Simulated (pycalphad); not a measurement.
# Phase fractions of Zn-78.7Sn (wt.%)

Computed with pycalphad from the COST 507 light-alloy database (1999), at 1 atm. The database dates from 1999; later assessments differ in places, in temperatures and in the compounds included. Phase fractions are per mole of atoms.

```tsv
T (K)	LIQUID	HCP_ZN	BCT_A5
575	1.000	-	-
550	0.963	0.037	-
525	0.882	0.118	-
500	0.823	0.177	-
475	0.780	0.220	-
450	-	0.326	0.674
425	-	0.327	0.673
400	-	0.327	0.673
375	-	0.327	0.673
350	-	0.328	0.672
325	-	0.328	0.672
300	-	0.329	0.671
```

HCP_ZN is hcp (Zn); BCT_A5 is bct (Sn).
